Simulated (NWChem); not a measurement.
```json
[
 {"": "A", "SMILES": "C[N](C)[PbH]", "formula": "C2H7NPb, singlet", "geometry optimised at": "PBE-D3(BJ)/def2-SVP"},
 {"": "B", "SMILES": "[Ge]([I])[Br]", "formula": "GeIBr, singlet", "geometry optimised at": "PBE0/def2-SVP"},
 {"": "C", "SMILES": "[ZrH2]([OH])[OH]", "formula": "ZrH4O2", "geometry optimised at": "PBE0/def2-SVP"},
 {"": "D", "SMILES": "[O]=[Mo]([OH])([F])=[S]", "formula": "MoHSO2F", "geometry optimised at": "PBE0/def2-SVP"}
]
```

**Question.** Rank by dipole moment, lowest first, as NWChem gives it at PBE0/def2-SVP; def2 core potentials past Kr. Flexible species stand in one conformer each, which need not be the lowest.

**Answer.** A (1.05 D), B (1.64 D), D (2.81 D), C (3.42 D)
